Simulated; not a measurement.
# BaLiGe (built on the sites of a database entry of BaLiSi): following an unstable mode, part 3 of 3

Which phase does BaLiGe (built on the sites of a database entry of BaLiSi) fall into along its unstable mode, and how much energy does it gain?

DFT PBE+D4, scalar-relativistic, plane waves, PAW.

So far. Step 5 (Energy along the mode, all amplitudes (two of the runs …): The lowest of the steps tried is at 0.32 Å, 12.2 meV/atom below the parent; the bottom of the well need not coincide with a step. Step 7 (The new phase in its own primitive cell): The largest force component left is 0.056 meV/Å and the pressure is 0.001 GPa, within the tolerances set. The cell now holds 27.29 Å³/atom. The relaxed cell has a = 5.002, c = 7.555 Å (conventional setting).

The structure was built from a prototype and need not be the compound's stable phase.

## 8. Modes of the new phase, k-mesh 9×9×6

A relaxed structure may still be a saddle point, so its zone-centre modes are computed. No field response is asked, since the mesh shows no gap.

input.yaml reads:

```yaml
crystal:
  lattice:
    - [5.0023000049, 0.0, 0.0]
    - [-2.5011500025, 4.3321188816, 0.0]
    - [0.0, 0.0, 7.5548298217]
  atoms:
    - { symbol: Ba, position: [0.3333333333, 0.6666666667, 0.0] }
    - { symbol: Ba, position: [0.3333333333, 0.6666666667, 0.5] }
    - { symbol: Li, position: [0.0, 0.0, 0.2735447943] }
    - { symbol: Li, position: [0.0, 0.0, 0.7264552057] }
    - { symbol: Ge, position: [0.6666666667, 0.3333333333, 0.2929409106] }
    - { symbol: Ge, position: [0.6666666667, 0.3333333333, 0.7070590894] }
kpoints:
  mp_grid: { grid: [9, 9, 6] }
hamiltonian:
  xc: pbe
  dispersion: d4
scf:
  occupations: { method: methfessel_paxton, width: 0.2 }
output:
  eigenvalues: true
phonons:
  method: dfpt
```

Launch:

```console
> dft run input.yaml --threads 4 --pin off --max-ram 14336MiB --backend cpu --events-out ev --progress --plain --runs-dir out
```

Numbers of over 12 decimals in the logs are rounded to 6 here.

Log:

```text
[...]
Crystal: 6 atoms, lattice volume = 163.717 Å³
Basis set: ecut = 420 eV, 3247 PW (Γ), exchange–correlation on 72×72×108 points (8 copies of the dense FFT grid, shifted against one another)
Bands: 33, of which v1, the nominal top of the filled ones, is band 27 counted from 1 (26 counted from 0)
Symmetry: 12 space group operations
k-points: 140 of 486 (irreducible under 2 space group operations, time reversal used)
[...]
SCF iter   1: F=—  HF=-20901.695371 eV  |F-HF|=—  |Δ(HF+E_count)|=         —  Δρ=1.33e-3  dr2=1.52e-2  ethr=1.77e-3  ⟨swp⟩=9.0  Hψ=21154  notcnv=0
[...]
SCF iter  11: F=-20901.694094 eV  HF=-20901.694094 eV  |F-HF|=3.64e-12  |Δ(HF+E_count)|=  1.82e-11  S|Δr|=    0.00e0  Δρ=3.47e-8  dr2=4.62e-12  ethr=1.00e-12  ⟨swp⟩=9.4  Hψ=24650  notcnv=0
SCF 1 converged in 11 iterations: F = -20901.694094 eV  dr2 = 4.62e-12
[...]
DFPT response loops at Γ: preconditioner auto → Kerker (q_TF=auto, 2.268 Å⁻¹) (partly filled bands, converged f_vac=0.000); β = 1.00, the filter's whole step (`scf.mixing.beta` (0.50) is not read by the response loops under this deck's `scf.mixing.preconditioner`; to damp them name `kerker` or `kerker_dos`, under which they read `scf.mixing.beta`, and type it under 1.00, their step now; both keys bind the ground state too); Broyden in place of MSR1
SCF converged after 11 iterations
[...]
Free energy (F): -20901.694094 eV
[...]
Internal energy: -20901.699366 eV  (E = F + TS)
E sigma→0 (E₀):  -20901.695412 eV
Entropy (-TS):   0.005273 eV (0.879 meV/atom)
Fermi energy:    7.163726 eV
[...]
--- Band table (eV; the first three rows and the last of 140) ---
  k-point 0: bands = [... 23 lower, 6.0187, 6.0187, 7.1649, 7.1649, 7.9186, 8.3258, 8.9211, 8.9211, ... 2 higher]
  k-point 1: bands = [... 23 lower, 6.0610, 6.0610, 7.1405, 7.1405, 7.8439, 8.3038, 8.7002, 8.7002, ... 2 higher]
  k-point 2: bands = [... 23 lower, 6.1652, 6.1652, 7.0349, 7.0349, 7.1750, 8.6517, 8.6969, 8.6969, ... 2 higher]
  k-point 139: bands = [... 23 lower, 5.7634, 5.9356, 6.4071, 6.5633, 7.7481, 8.3714, 8.5412, 9.7260, ... 2 higher]
--- Phonons (Γ-DFPT): 8 representative perturbations + reference, on 140 of 486 k-points (Σ response iterations 30) ---
  k mesh reduced under 2 symmetry operations, with k and −k counted as one. Each operation leaves every solved perturbation unchanged. A smaller set is not used because it would not reduce the number of displacements times k-points to solve
  ASR residual: 1.991e-5 → 0.000e0 eV/Å²; symmetrization residual: 8.613e-6 eV/Å²
[...]
ASR residual per site (eV/Å²): 1.99e-5 9.41e-6 1.41e-5 1.41e-5 5.90e-6 5.90e-6
  Γ frequencies (cm⁻¹): 0.00 0.00 0.00 57.06 57.06 82.20 90.06 107.96 107.96 113.81 137.98 137.98 236.21 262.35 292.57 292.57 293.85 293.85
  non-analytic LO–TO correction: not included (Born effective charges unavailable; polar crystals: no LO–TO splitting at Γ)
```

Elapsed: 2.4 min, on 4 threads of Intel Xeon Platinum 8488C (Sapphire Rapids), shared host; peak memory 3.1 GiB; 9.1 min of CPU time.

Numbers from this step:

```
sum-rule residual before enforcement                    : 1.99e-5 eV/Å²
highest optical mode at the zone centre (no LO-TO term) : 293.9 cm⁻¹
lowest optical zone-centre mode                         : 57.06 cm⁻¹
```

Patterns of degenerate modes are one choice out of their space. Modes at Γ, with each element's share of the kinetic energy:

```tsv
mode	frequency (cm⁻¹)	symmetry	Ba %	Li %	Ge %
1	0.0	acoustic	63	3	33
2	0.0	acoustic	63	3	33
3	0.0	acoustic	63	3	33
4	57.1	E'	88	0	12
5	57.1	E'	88	0	12
6	82.2	A2''	79	0	21
7	90.1	A1'	0	3	97
8	108.0	E''	0	4	96
9	108.0	E''	0	4	96
10	113.8	A2''	55	0	45
11	138.0	E'	47	0	53
12	138.0	E'	47	0	53
13	236.2	A2''	3	97	1
14	262.4	A1'	0	97	3
15	292.6	E''	0	96	4
16	292.6	E''	0	96	4
17	293.9	E'	1	96	2
18	293.9	E'	1	96	2
```

Displacements in mode 5 (57.1 cm⁻¹), the largest set to 1:
```
Ba1 -0.15  1.00  0.00
Ba2  0.08 -0.56  0.00
Li3  0.03 -0.18  0.00
Li4  0.03 -0.18  0.00
Ge5  0.06 -0.40  0.00
Ge6  0.06 -0.40  0.00
```

Displacements in mode 17 (293.9 cm⁻¹), the largest set to 1:
```
Ba1  0.00 -0.02  0.00
Ba2  0.00 -0.03  0.00
Li3  0.00  1.00  0.00
Li4  0.00  1.00  0.00
Ge5  0.00 -0.04  0.00
Ge6  0.00 -0.04  0.00
```

Before it was imposed, the acoustic sum rule was missed by 2.0e-5 eV/Å². Small misses are needed for a sound result but don't prove that mesh and cutoff are converged. The lowest optical mode is real, 57.1 cm⁻¹.

## 9. The phases reached

The phases reached along the modes that were followed are set side by side.

Energies are those of the first relaxation, on the mesh of the frozen mode; space group, volume and gap are those of the last relaxation. Phases, by row:

```tsv
mode frozen in	space group	energy from parent (meV/atom)	volume (Å³/atom)	gap on mesh (eV)	lowest zone-centre optical mode (cm⁻¹)	largest shift (Å)
parent	P-6m2	0	27.49	0	–	–
q = (0, -0.5, -0.5), 105i cm⁻¹	Imm2	-59.71	26.46	0	57.8	0.532
q = (0, 0, -0.5), 97i cm⁻¹	P-6m2	-15.35	27.29	0	57.1	0.324
```

## 10. What came out

| Item | Value |
| --- | --- |
| unstable mode of the parent | q = (0, 0, -0.5), 97i cm⁻¹ |
| depth at the lowest point sampled | 12.2 meV/atom |
| largest atomic shift at that point | 0.32 Å |
| space group reached (within 0.01 Å) | P-6m2 |
| energy gained over the parent (first relaxation, on the mesh of the frozen mode) | 15.4 meV/atom |
| volume per atom, phase reached | 27.3 Å³ |
| lowest optical zone-centre mode, phase reached | 57.1 cm⁻¹ |
| highest optical mode at the zone centre (no LO-TO term), phase reached | 294 cm⁻¹ |

**Reading.** Along this mode the structure falls into P-6m2, 15.4 meV/atom below the parent. At the parent's cell the well is 12.19 meV/atom deep on the steps tried, with its lowest point at a shift of 0.32 Å. Relaxing atoms and cell changes the gain by +3.16 meV/atom against the lowest step (energies at zero smearing). The end point has the space group of the parent. The new phase has no imaginary mode at the zone centre of its cell; other wavevectors were not checked. Of the 2 patterns followed to their end from this parent, this one ends 44.4 meV/atom above the lowest, Imm2. Each path keeps the symmetry of its pattern, so a lower phase may lie along a pattern not tried. The q mesh stands for a supercell only 7.8 Å across, so branches between the solved wavevectors are rough. With no gap, or one that is small against the smearing, the frequencies hang on the k mesh and the smearing, most of all near Kohn anomalies. The phonon runs are without spin polarisation, although the cell has an odd electron count. Spin-orbit coupling is left out, which can matter for the heavy elements here. In the phonons the program treats the change of the C6 weights of the dispersion term with coordination only in part. The starting cell was built on a prototype and not taken from a measurement, so the phase need not exist.

[Logs are printed without paths, hosts, clocks, repeated set-up lines and the standing remarks that a program may print on its own settings, such as how far it seeks lower states.]

[Hosts, paths, dates, database ids (printed as entryN), source tags and the programs' standing remarks are cut or masked in the printed files.]
